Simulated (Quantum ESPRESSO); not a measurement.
Quantum ESPRESSO run on Se (P1, 3 atoms in the cell): self-consistent single point.

Computed with PBE, SSSP 1.1.2 efficiency (PBE) pseudopotentials (plane waves; Quantum ESPRESSO).

The change in words: atoms moved at random. Reference geometry:
```yaml
crystal:
  lattice:
    - [2.21035, -3.82843, 0.00000]
    - [2.21035, 3.82843, 0.00000]
    - [0.00000, 0.00000, 5.00742]
  atoms:
    - { symbol: Se, position: [0.00000, 0.22500, 0.66667] }
    - { symbol: Se, position: [0.77500, 0.77500, 0.00000] }
    - { symbol: Se, position: [0.22500, 0.00000, 0.33333] }
```

Reference input (self-consistent single point, DFT, PBE, plane waves, SSSP 1.1.2 efficiency (PBE) pseudopotentials): ecutwfc = 40 Ry; ecutrho = 320 Ry; occupations = smearing; smearing = fermi-dirac; degauss = 0.000734986 Ry; potentials = {Se: Se_pbe_v1.uspp.F.UPF}; K_POINTS = automatic 6 6 5 0 0 0; conv_thr = 1e-08 Ry. This run's input differs from it in these lines:

```diff
@@ -24,5 +24,5 @@
 ATOMIC_POSITIONS {crystal}
-Se    0.00000000    0.22500000    0.66666667
-Se    0.77500000    0.77500000    0.00000000
-Se    0.22500000    0.00000000    0.33333333
+Se    0.00694700    0.23102000    0.67088600
+Se    0.77637300    0.77277500   -0.00039200
+Se    0.21668000   -0.00379500    0.32950600
 K_POINTS {automatic}
@@ -30,4 +30,4 @@
 CELL_PARAMETERS {bohr}
-   4.17694881    -7.23468756     0.00000000
-   4.17694881     7.23468756     0.00000000
+   4.17694858    -7.23468797     0.00000000
+   4.17694858     7.23468797     0.00000000
    0.00000000     0.00000000     9.46265239
```

Output (repeated stretches shortened):

```
     Self-consistent Calculation

     iteration #  1     ecut=    40.00 Ry     beta= 0.70

     Threshold (ethr) on eigenvalues was too large:
     Diagonalizing with lowered threshold

     total energy              =    -130.80398042 Ry
     estimated scf accuracy    <       0.02900661 Ry

     iteration #  2     ecut=    40.00 Ry     beta= 0.70

     total energy              =    -130.80549052 Ry
     estimated scf accuracy    <       0.00177761 Ry

     iteration #  3     ecut=    40.00 Ry     beta= 0.70

     total energy              =    -130.80574968 Ry
     estimated scf accuracy    <       0.00052893 Ry

   [... 3 blocks of this kind left out ...]

     iteration #  7     ecut=    40.00 Ry     beta= 0.70

     total energy              =    -130.80605332 Ry
     estimated scf accuracy    <       0.00000021 Ry

     iteration #  8     ecut=    40.00 Ry     beta= 0.70
     End of self-consistent calculation

     the Fermi energy is     4.9535 ev

!    total energy              =    -130.80605336 Ry
     estimated scf accuracy    <          6.2E-10 Ry
     smearing contrib. (-TS)   =       0.00000000 Ry
     internal energy E=F+TS    =    -130.80605336 Ry

     convergence has been achieved in   8 iterations

     Forces acting on atoms (cartesian axes, Ry/au):

     atom    1 type  1   force =    -0.00283592    0.00230692   -0.00674271
     atom    2 type  1   force =    -0.00692836    0.00532584   -0.00438956
     atom    3 type  1   force =     0.00976429   -0.00763276    0.01113227

     Total force =     0.020784     Total SCF correction =     0.000029

          total   stress  (Ry/bohr**3)                   (kbar)     P=       11.48
   0.00007028  -0.00002858   0.00003401           10.34       -4.20        5.00
  -0.00002858   0.00005088  -0.00003938           -4.20        7.48       -5.79
   0.00003401  -0.00003938   0.00011299            5.00       -5.79       16.62

   JOB DONE.
```

The run converged in 8 iterations. Against the reference run the free energy rises by 3.9 meV/atom, the pressure goes from 0.83 to 1.15 GPa, the largest force goes from 0.077 to 0.428 eV/Å and the gap on the mesh goes from 1.336 to 1.223 eV.

The starting cell has typed, rounded lattice constants, without a prior relaxation at this level. Its lattice was rescaled by a random factor within 2.5 % of one. For this run, on top of that: atoms moved at random.

Cost on one core of a shared machine: roughly 40 s.
